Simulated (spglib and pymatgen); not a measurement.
```yaml
crystal:
  lattice:
    - [0.00000, 5.67284, 5.67284]
    - [5.67284, 0.00000, 5.67284]
    - [5.67284, 5.67284, 0.00000]
  atoms:
    - { symbol: Cs, position: [0.75000, 0.75000, 0.75000] }
    - { symbol: Cs, position: [0.25000, 0.25000, 0.25000] }
    - { symbol: Li, position: [0.50000, 0.50000, 0.50000] }
    - { symbol: Bi, position: [0.00000, 0.00000, 0.00000] }
    - { symbol: Br, position: [0.74635, 0.25365, 0.25365] }
    - { symbol: Br, position: [0.25365, 0.74635, 0.74635] }
    - { symbol: Br, position: [0.25365, 0.74635, 0.25365] }
    - { symbol: Br, position: [0.74635, 0.25365, 0.74635] }
    - { symbol: Br, position: [0.25365, 0.25365, 0.74635] }
    - { symbol: Br, position: [0.74635, 0.74635, 0.25365] }
```

Problem. Find the space group, the conventional cell and the occupied Wyckoff positions.

Solution. Cubic, point group m-3m, Pearson symbol cF40; the primitive cell holds 10 atoms. Sites, in one of the equivalent choices of origin:

Space group Fm-3m (No. 225); a = 11.346 Å, b = 11.346 Å, c = 11.346 Å, α = 90.00°, β = 90.00°, γ = 90.00°

```json
[
 {"atom": "Cs", "site": "8c", "symmetry": "-43m", "x": "0.2500", "y": "0.2500", "z": "0.2500"},
 {"atom": "Li", "site": "4b", "symmetry": "m-3m", "x": "0.5000", "y": "0.5000", "z": "0.5000"},
 {"atom": "Bi", "site": "4a", "symmetry": "m-3m", "x": "0.0000", "y": "0.0000", "z": "0.0000"},
 {"atom": "Br", "site": "24e", "symmetry": "4m.m", "x": "0.0000", "y": "0.0000", "z": "0.2536"}
]
```

Coordinates from mp-1111865 of the Materials Project (computed, not measured). (spglib and pymatgen; tolerance 0.01 Å.)
